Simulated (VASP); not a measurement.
# A VASP study of CoSBr (BEEF-vdW): structure first, properties next, part 2 of 6

Wanted: the relaxed cell of CoSBr and its properties. The cell is invented: it takes the structure of a Materials Project entry for CoSI (space group 8 there), with some of its atoms replaced by other elements, volume scaled by an estimate. It may not be a known or stable phase. The atoms of the start are displaced at random from the sites of a Cm cell.

VASP 6.6.1, plane waves and PAW; the level of theory is named at each step.

So far, gap on the k-mesh (eV): step 2 (rough relaxation of the start cell) 0.684.

## 3. Relaxing cell and atoms (BEEF-vdW)

Level of this step: BEEF-vdW, spin-polarised from a ferromagnetic start (one magnetic atom a cell); plane waves and PAW (Br, Co, S); invented cell (VASP).

Properties are meant for the cell that this level of theory prefers, so cell and atoms are relaxed first (ISIF = 3) until forces and stress are small; EDIFFG sets the threshold.

Contents of INCAR:

```
SYSTEM = CoSBr
PREC = Accurate
ENCUT = 400
EDIFF = 1E-06
NELM = 100
ISMEAR = -1
SIGMA = 0.05
LREAL = .FALSE.
ALGO = Normal
GGA = BF
LUSE_VDW = .TRUE.
ZAB_VDW = -1.8867
LASPH = .TRUE.
NBANDS = 18
ISPIN = 2
MAGMOM = 0 2 0
LMAXMIX = 4
LORBIT = 11
LWAVE = .FALSE.
LCHARG = .FALSE.
IBRION = 2
NSW = 60
ISIF = 3
EDIFFG = -0.01
```

Contents of POSCAR:

```
CoSBr
1.0
    2.9292814992     -1.6933548597     -0.0100836494
    2.9320585909      1.6979123851     -0.0157610342
   -1.4035071695     -0.0084271859      6.2528207700
Br Co S
1 1 1
Direct
    0.7235134650      0.7254825108      0.2259907117
    0.9988131429      0.9963125017      0.9769625784
    0.2889973921      0.2857679875      0.7975227099
```

Contents of KPOINTS:

```
Automatic mesh
0
Gamma
7 7 3
0 0 0
```

Potentials, in the order of the species: Br, Co and S (PBE family, release 64).

Command:

```bash
$ mpirun -np 1 vasp_std
```

The log of the run:

```text
[banner, memory and clock lines left out]
running    1 mpi-ranks, on    1 nodes
 distrk:  each k-point on    1 cores,    1 groups
 distr:  one band on    1 cores,    1 groups

 POSCAR found type information on POSCAR BrCoS
 POSCAR found :  3 types and       3 ions

     **************************************************************************
     Initializing libbeef V0.1.3 with the BEEF-vdW functional.
     **************************************************************************

 [... a notice as in an earlier step ...]

 [... a notice as in an earlier step ...]

 LDA part: xc-table for (Slater+PW92), standard interpolation
 POSCAR, INCAR and KPOINTS ok, starting setup
 FFT: planning ... GRIDC
 FFT: planning ... GRID_SOFT
 FFT: planning ... GRID
 WAVECAR not read
 entering main loop
       N       E                     dE             d eps       ncg     rms          rms(c)
DAV:   1     0.134826045517E+03    0.13483E+03   -0.82243E+03  5328   0.945E+02
DAV:   2     0.315267039287E+01   -0.13167E+03   -0.12530E+03  5738   0.227E+02
DAV:   3    -0.844461165011E+01   -0.11597E+02   -0.11391E+02  6960   0.764E+01
DAV:   4    -0.865776019743E+01   -0.21315E+00   -0.21269E+00  7050   0.112E+01
DAV:   5    -0.866355660537E+01   -0.57964E-02   -0.57953E-02  7762   0.173E+00    0.143E+01
DAV:   6    -0.136931917469E+02   -0.50296E+01   -0.22984E+01  6012   0.949E+01    0.264E+01
DAV:   7    -0.747968119009E+01    0.62135E+01   -0.11817E+01  6592   0.804E+01    0.742E+00
DAV:   8    -0.771514231425E+01   -0.23546E+00   -0.12585E+00  6804   0.976E+00    0.337E+00
DAV:   9    -0.776716077858E+01   -0.52018E-01   -0.95484E-02  7298   0.346E+00    0.151E+00
DAV:  10    -0.778243616059E+01   -0.15275E-01   -0.41852E-02  6346   0.151E+00    0.666E-01
DAV:  11    -0.778448062973E+01   -0.20445E-02   -0.73555E-03  6474   0.882E-01    0.207E-01
DAV:  12    -0.778528403906E+01   -0.80341E-03   -0.14772E-03  5722   0.308E-01    0.922E-02
DAV:  13    -0.778545955723E+01   -0.17552E-03   -0.35371E-04  6252   0.173E-01    0.544E-02
DAV:  14    -0.778549227045E+01   -0.32713E-04   -0.78919E-05  6268   0.851E-02    0.276E-02
DAV:  15    -0.778550114940E+01   -0.88789E-05   -0.16835E-05  5922   0.391E-02    0.870E-03
DAV:  16    -0.778550302507E+01   -0.18757E-05   -0.29636E-06  6338   0.172E-02    0.421E-03
DAV:  17    -0.778550344211E+01   -0.41704E-06   -0.45845E-07  3974   0.667E-03
   1 F= -.77855034E+01 E0= -.77854217E+01  d E =-.778550E+01  mag=    -0.0000
 curvature:   0.00 expect dE= 0.000E+00 dE for cont linesearch  0.000E+00
 trial: gam= 0.00000 g(F)=  0.124E-03 g(S)=  0.306E-03 ort = 0.000E+00 (trialstep = 0.100E+01)
 search vector abs. value=  0.430E-03
 bond charge predicted
       N       E                     dE             d eps       ncg     rms          rms(c)
DAV:   1    -0.778656232866E+01   -0.10593E-02   -0.39998E-02  5586   0.169E+00    0.239E-01
DAV:   2    -0.778706444248E+01   -0.50211E-03   -0.67658E-03  6246   0.163E+00    0.295E-01
DAV:   3    -0.778586869597E+01    0.11957E-02   -0.32807E-03  6172   0.134E+00    0.979E-02
DAV:   4    -0.778576133978E+01    0.10736E-03   -0.59122E-04  7136   0.267E-01    0.419E-02
DAV:   5    -0.778575718035E+01    0.41594E-05   -0.20523E-05  7734   0.377E-02    0.274E-02
DAV:   6    -0.778575490513E+01    0.22752E-05   -0.67656E-06  8046   0.247E-02    0.679E-03
DAV:   7    -0.778575501368E+01   -0.10855E-06   -0.12051E-06  3200   0.923E-03
   2 F= -.77857550E+01 E0= -.77856804E+01  d E =-.251572E-03  mag=    -0.0000
[... from here on, the cycles between the ionic steps are left out ...]
   3 F= -.77857603E+01 E0= -.77856866E+01  d E =-.256821E-03  mag=    -0.0000
   4 F= -.77857603E+01 E0= -.77856870E+01  d E =-.256852E-03  mag=     0.0000
   5 F= -.77858070E+01 E0= -.77857334E+01  d E =-.466889E-04  mag=    -0.0000
   6 F= -.77858025E+01 E0= -.77857286E+01  d E =-.422400E-04  mag=     0.0000
   7 F= -.77858102E+01 E0= -.77857364E+01  d E =-.498902E-04  mag=     0.0000
   8 F= -.77858127E+01 E0= -.77857390E+01  d E =-.524526E-04  mag=     0.0000
   9 F= -.77858489E+01 E0= -.77857735E+01  d E =-.361401E-04  mag=     0.0000
  10 F= -.77858615E+01 E0= -.77857842E+01  d E =-.487621E-04  mag=     0.0000
  11 F= -.77858777E+01 E0= -.77858004E+01  d E =-.161494E-04  mag=     0.0000
  12 F= -.77859210E+01 E0= -.77858437E+01  d E =-.594743E-04  mag=    -0.0000
  13 F= -.77859923E+01 E0= -.77859151E+01  d E =-.130751E-03  mag=     0.0000
  14 F= -.77860610E+01 E0= -.77859839E+01  d E =-.199540E-03  mag=    -0.0000
  15 F= -.77861036E+01 E0= -.77860272E+01  d E =-.425229E-04  mag=    -0.0000
  16 F= -.77862302E+01 E0= -.77861560E+01  d E =-.169169E-03  mag=     0.0000
  17 F= -.77864279E+01 E0= -.77863578E+01  d E =-.366880E-03  mag=    -0.0000
  18 F= -.77865837E+01 E0= -.77865209E+01  d E =-.522646E-03  mag=     0.0000
  19 F= -.77866649E+01 E0= -.77866018E+01  d E =-.812312E-04  mag=    -0.0000
  20 F= -.77868329E+01 E0= -.77867686E+01  d E =-.249195E-03  mag=    -0.0000
  21 F= -.77867285E+01 E0= -.77866616E+01  d E =-.144853E-03  mag=     0.0000
  22 F= -.77868585E+01 E0= -.77867935E+01  d E =-.274834E-03  mag=    -0.0000
  23 F= -.77870015E+01 E0= -.77869341E+01  d E =-.142986E-03  mag=     0.0000
  24 F= -.77870745E+01 E0= -.77870037E+01  d E =-.215928E-03  mag=    -0.0000
  25 F= -.77871625E+01 E0= -.77870927E+01  d E =-.880292E-04  mag=     0.0000
  26 F= -.77872882E+01 E0= -.77872214E+01  d E =-.213737E-03  mag=     0.0000
  27 F= -.77873614E+01 E0= -.77872946E+01  d E =-.732454E-04  mag=    -0.0000
  28 F= -.77874220E+01 E0= -.77873551E+01  d E =-.133790E-03  mag=    -0.0000
  29 F= -.77875028E+01 E0= -.77874352E+01  d E =-.807870E-04  mag=     0.0000
  30 F= -.77876941E+01 E0= -.77876242E+01  d E =-.272070E-03  mag=    -0.0000
  31 F= -.77877577E+01 E0= -.77876827E+01  d E =-.335671E-03  mag=     0.0000
  32 F= -.77877835E+01 E0= -.77877103E+01  d E =-.361482E-03  mag=    -0.0000
  33 F= -.77878749E+01 E0= -.77878013E+01  d E =-.914827E-04  mag=    -0.0000
  34 F= -.77878764E+01 E0= -.77878028E+01  d E =-.928891E-04  mag=     0.0000
 curvature:  -0.61 expect dE=-0.407E-04 dE for cont linesearch -0.542E-07
 trial: gam= 0.20917 g(F)=  0.181E-04 g(S)=  0.485E-04 ort =-0.905E-05 (trialstep = 0.678E+00)
 search vector abs. value=  0.103E-03
 bond charge predicted
       N       E                     dE             d eps       ncg     rms          rms(c)
DAV:   1    -0.778796846476E+01   -0.91697E-04   -0.35499E-03  5412   0.424E-01    0.592E-02
DAV:   2    -0.778802824123E+01   -0.59776E-04   -0.52793E-04  7170   0.478E-01    0.906E-02
DAV:   3    -0.778792278045E+01    0.10546E-03   -0.29648E-04  5938   0.401E-01    0.253E-02
DAV:   4    -0.778791216100E+01    0.10619E-04   -0.43626E-05  7272   0.691E-02    0.928E-03
DAV:   5    -0.778791205005E+01    0.11095E-06   -0.32341E-06  6246   0.182E-02
  35 F= -.77879121E+01 E0= -.77878382E+01  d E =-.356959E-04  mag=     0.0000
 trial-energy change:   -0.000036  1 .order   -0.000035   -0.000044   -0.000026
 step:   1.7047(harm=  1.7047)  dis= 0.00131  next Energy=    -7.787931 (dE=-0.551E-04)
 reached required accuracy - stopping structural energy minimisation
```

It took 19 min on 1 MPI rank of Intel Xeon 6975P-C (Granite Rapids), shared host; peak memory 0.43 GiB.

Parts of OUTCAR (step 3):

```text
  LATTYP: Found a triclinic cell.
 ALAT       =     3.3835251532
 B/A-ratio  =     2.2633692875
 C/A-ratio  =     1.0022899138
 COS(alpha) =     0.0013898683
 COS(beta)  =     0.4997557847
 COS(gamma) =     0.5017833469

The static configuration has the point symmetry C_1 .

 Found     74 irreducible k-points:

   k-points           NKPTS =     74   k-points in BZ     NKDIM =     74   number of bands    NBANDS=     18

   dimension x,y,z NGX =    24 NGY =   24 NGZ =   42
   dimension x,y,z NGXF=    48 NGYF=   48 NGZF=   84

   ENCUT  =  400.0 eV  29.40 Ry    5.42 a.u.   5.52  5.53 10.45*2*pi/ulx,y,z

   NELECT =      22.0000    total number of electrons

 E-fermi :   3.9141

 spin component 1
 k-point     1 :       0.0000    0.0000    0.0000
  band No.  band energies     occupation
    ...
      7       2.2997      1.00000
      8       2.3010      1.00000
      9       2.9232      1.00000
     10       2.9263      1.00000
     11       3.5305      0.99953
     12       5.5759      0.00000
     13       5.5795      0.00000
     14       9.1360      0.00000
     15      10.1947      0.00000
     16      12.6881      0.00000
    ...

 k-point     2 :       0.1429    0.0000    0.0000
  band No.  band energies     occupation
    ...
      7       1.9143      1.00000
      8       1.9827      1.00000
      9       2.7397      1.00000
     10       3.0822      1.00000
     11       3.5570      0.99921
     12       4.9136      0.00000
     13       5.3826      0.00000
     14      10.0130      0.00000
     15      10.9891      0.00000
     16      12.1294      0.00000
    ...

 k-point     3 :       0.2857    0.0000    0.0000
  band No.  band energies     occupation
    ...
      7       1.4541      1.00000
      8       1.6431      1.00000
      9       2.7324      1.00000
     10       3.0007      1.00000
     11       3.1851      1.00000
     12       4.5583      0.00000
     13       5.1266      0.00000
     14      10.1317      0.00000
     15      11.1479      0.00000
     16      12.3308      0.00000
    ...

 k-point     4 :       0.4286    0.0000    0.0000
  band No.  band energies     occupation
    ...
      7       0.9887      1.00000
      8       1.3133      1.00000
      9       2.6327      1.00000
     10       2.7601      1.00000
     11       3.0197      1.00000
     12       4.5912      0.00000
     13       5.0287      0.00000
     14       9.4867      0.00000
     15      10.7583      0.00000
     16      11.7526      0.00000
    ...

Total vdW correction in eV:      3.5547145

  Total        0.0180182      0.0125422     -0.0218127      0.0054935     -0.0005333     -0.0009458
  in kB        0.4660294      0.3243960     -0.5641722      0.1420862     -0.0137947     -0.0244615
  external PRESSURE =       0.0754177 kB  Pullay stress =       0.0000000 kB

  energy-cutoff  :      400.00
  volume of cell :       61.95
      direct lattice vectors                 reciprocal lattice vectors
     2.925158900 -1.690933352 -0.128272941     0.172858446 -0.295815916  0.045554590
     2.925332341  1.690608344 -0.122041447     0.172830649  0.295632902  0.044136954
    -1.643024600  0.015101246  6.332575294     0.006832223 -0.000294621  0.159687001

 POSITION                                       TOTAL-FORCE (eV/Angst)
 -----------------------------------------------------------------------------------
      3.97881     -0.00538      1.24733         0.000400      0.003202     -0.007636
      4.21964      0.01320      5.93743        -0.001807     -0.003258      0.004871
      0.27094      0.01538      4.98041         0.001407      0.000056      0.002764
 -----------------------------------------------------------------------------------
    total drift:                                0.000272     -0.000014      0.000772

  FREE ENERGIE OF THE ION-ELECTRON SYSTEM (eV)
  ---------------------------------------------------
  free  energy   TOTEN  =        -7.7879120501 eV

  energy  without entropy=       -7.7877642678  energy(sigma->0) =       -7.78783816

Total vdW correction in eV:      3.5547393

 total charge
# of ion       s       p       d       tot
------------------------------------------
    1        1.642   3.249   0.035   4.926
    2        0.389   0.453   7.352   8.194
    3        1.371   2.310   0.000   3.681
--------------------------------------------------
tot          3.401   6.013   7.388  16.802

 magnetization (x)
# of ion       s       p       d       tot
------------------------------------------
    1        0.000   0.000   0.000   0.000
    2       -0.000   0.000  -0.000  -0.000
    3        0.000  -0.000   0.000  -0.000
--------------------------------------------------
tot          0.000   0.000  -0.000  -0.000

[... 2 parts as in an earlier step ...]

[... 8 further parts left out ...]
```

CONTCAR:

```
CoSBr
   1.00000000000000
     2.9251588996154898   -1.6909333523878520   -0.1282729409439532
     2.9253323408435987    1.6906083441583080   -0.1220414468310928
    -1.6430246001277278    0.0151012463911007    6.3325752937540578
  Br              Co              S
     1     1     1
Direct
     0.7461857730992240    0.7411226816331731    0.2263676405291534
     0.9959714826457797    0.9952470590292772    0.9769557561816015
     0.2691667442549978    0.2711932593375467    0.7971526032892441
```

Step by step (22 of 35):

```csv
step,energy less that of the first step (eV),largest force (eV/Å),pressure (GPa),volume (Å³)
1,0.0000,0.0376,-0.11,62.08
3,-0.0003,0.0178,0.05,61.94
4,-0.0003,0.0180,0.06,61.93
6,-0.0003,0.0231,-0.03,62.03
7,-0.0003,0.0205,-0.05,62.01
9,-0.0003,0.0141,0.01,61.99
11,-0.0004,0.0252,0.01,62.00
12,-0.0004,0.0271,0.02,62.02
14,-0.0006,0.0439,-0.05,62.18
16,-0.0007,0.0290,-0.06,62.20
17,-0.0009,0.0191,-0.04,62.24
19,-0.0012,0.0495,0.01,62.31
20,-0.0013,0.0376,0.09,62.32
22,-0.0014,0.0476,0.13,62.33
24,-0.0016,0.0334,-0.07,62.54
25,-0.0017,0.0223,-0.11,62.53
27,-0.0019,0.0290,-0.08,62.40
29,-0.0020,0.0285,0.12,62.14
30,-0.0022,0.0211,0.10,62.02
32,-0.0023,0.0216,0.18,61.86
33,-0.0024,0.0160,-0.05,61.97
35,-0.0024,0.0083,0.01,61.95
```

```csv
cell as run,before,after,change
a (Å),3.384,3.381,-0.1 %
b (Å),3.388,3.381,-0.2 %
c (Å),6.408,6.542,+2.1 %
α (°),101.23,104.54,+3.3 %
β (°),101.06,104.78,+3.7 %
γ (°),60.11,60.01,-0.2 %
volume (Å³/atom),20.69,20.65,-0.2 %
```

The atoms that moved most (Å, as changes of fractional coordinates times the final cell):

```csv
atom,dx,dy,dz,length
Br1,0.111,-0.012,-0.002,0.112
S3,-0.100,0.009,0.002,0.100
Co2,-0.011,0.003,0.000,0.012
```

The relaxed structure:

```
Br Co S
1.0
     2.92516   -1.69093   -0.12827
     2.92533    1.69061   -0.12204
    -1.64302    0.01510    6.33258
Br Co S
1 1 1
Direct
  0.74619 0.74112 0.22637
  0.99597 0.99525 0.97696
  0.26917 0.27119 0.79715
```

Numbers from this step:

```yaml
irreducible_k_points: 74
free_energy_toten: -7.788 eV
energy_at_zero_smearing: -7.788 eV
fermi_energy: 3.914 eV
pressure: 0.007542 GPa
valence_top_at_k: -0.1429, -0.1429, 0.3333
conduction_bottom_at_k: -0.2857, 0.2857, 0
least_direct_gap_at_k: -0.2857, 0.2857, 0
scf_cycles_over_all_ionic_steps: 222
gap_on_the_k_mesh: 0.6728 eV
least_direct_gap_on_the_k_mesh: 1.103 eV
```

It ends with a largest force of 0.008 eV/Å and a pressure of 0.01 GPa.

[end of part 2 of 6]

[Lines on the potential files, build, host, timing and source positions are cut from VASP's logs without a mark.]

[Logs are printed without paths, hosts, clocks, repeated set-up lines and the standing remarks that a program may print on its own settings, such as how far it seeks lower states.]

[Hosts, paths, dates, database ids (printed as entryN), source tags and the programs' standing remarks are cut or masked in the printed files.]

[A measured line is paired with the nearest computed mode of its activity, which favours agreement.]

[In band tables of VASP the shares of atoms and orbitals are scaled to a sum of 1 inside the atoms' spheres.]
